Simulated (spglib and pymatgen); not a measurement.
Simulated powder pattern, Cu Kα, λ = 1.54184 Å (kinematic, ideal powder, no thermal factors, no anomalous dispersion; the 14 strongest lines at most, above 1 %, up to 2θ = 90°):

```json
[
 {"2θ (°)": "21.77", "I/Imax (%)": "27"},
 {"2θ (°)": "26.81", "I/Imax (%)": "91"},
 {"2θ (°)": "32.90", "I/Imax (%)": "18"},
 {"2θ (°)": "34.85", "I/Imax (%)": "58"},
 {"2θ (°)": "36.60", "I/Imax (%)": "41"},
 {"2θ (°)": "41.42", "I/Imax (%)": "100"},
 {"2θ (°)": "41.46", "I/Imax (%)": "84"},
 {"2θ (°)": "50.11", "I/Imax (%)": "49"},
 {"2θ (°)": "57.73", "I/Imax (%)": "24"},
 {"2θ (°)": "62.31", "I/Imax (%)": "20"},
 {"2θ (°)": "66.97", "I/Imax (%)": "49"},
 {"2θ (°)": "73.58", "I/Imax (%)": "16"},
 {"2θ (°)": "83.91", "I/Imax (%)": "18"},
 {"2θ (°)": "88.16", "I/Imax (%)": "21"}
]
```

Question: Pick the candidate that matches the pattern.
(A) HfSiSe, P4/nmm, origin choice 1 (No. 129), a = b = 3.5592 Å, c = 8.7083 Å, α = β = γ = 90.00°
(B) HfSiO4, I4₁/amd, origin choice 1 (No. 141), a = b = 6.5534 Å, c = 5.9645 Å, α = β = γ = 90.00°
(C) Hf2SiAs3, P-4m2 (No. 115), a = b = 3.6410 Å, c = 8.1662 Å, α = β = γ = 90.00°
(D) NbSiAs, P4/nmm, origin choice 1 (No. 129), a = b = 3.5091 Å, c = 7.9466 Å, α = β = γ = 90.00°

Answer: C, Hf2SiAs3, P-4m2 (No. 115), a = b = 3.6410 Å, c = 8.1662 Å, α = β = γ = 90.00°

Other candidates: HfSiO4, DFT-relaxed, Materials Project mp-4609; NbSiAs, DFT-relaxed, Materials Project mp-21907; HfSiSe, DFT-relaxed, Materials Project mp-13962.

Coordinates from mp-1224317 of the Materials Project (computed, not measured). By spglib and pymatgen, symprec 0.01 Å.
